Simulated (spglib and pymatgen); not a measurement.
Space group P6/mmm (No. 191); a = 3.0065 Å, b = 3.0065 Å, c = 6.2500 Å, α = 90.00°, β = 90.00°, γ = 120.00°

| atom | site | symmetry | x | y | z |
|---|---|---|---|---|---|
| Ti | 1a | 6/mmm | 0.0000 | 0.0000 | 0.0000 |
| V | 1b | 6/mmm | 0.0000 | 0.0000 | 0.5000 |
| B | 4h | 3m. | 0.3333 | 0.6667 | 0.2567 |

In a 2×2×2 supercell of the conventional cell, repeated periodically, the V atom at (0.0000, 0.0000, 0.5000) of the first cell is replaced by Sc; no atom relaxes.

What space group results, and how do the sites split?

Hexagonal, point group 6/mmm (order 24, from 24), Pearson symbol hP48. (No energy is implied.) Sites in one of the equivalent settings:

Space group P6/mmm (No. 191); a = b = 6.013 Å, c = 12.500 Å, α = β = 90.00°, γ = 120.00°

| atom | site | symmetry | x | y | z |
|---|---|---|---|---|---|
| Ti | 2e | 6mm | 0.0000 | 0.0000 | 0.2500 |
| Ti | 6i | 2mm | 0.5000 | 0.5000 | 0.2500 |
| Sc | 1a | 6/mmm | 0.0000 | 0.0000 | 0.0000 |
| V | 1b | 6/mmm | 0.0000 | 0.0000 | 0.5000 |
| V | 3f | mmm | 0.0000 | 0.5000 | 0.0000 |
| V | 3g | mmm | 0.5000 | 0.5000 | 0.5000 |
| B | 12o | .m. | 0.1667 | 0.3333 | 0.1216 |
| B | 12o | .m. | 0.1667 | 0.3333 | 0.3784 |
| B | 4h | 3m. | 0.3333 | 0.6667 | 0.1216 |
| B | 4h | 3m. | 0.3333 | 0.6667 | 0.3784 |

Structure: Materials Project mp-1216667, relaxed with DFT. Worked out with spglib and pymatgen to 0.01 Å.
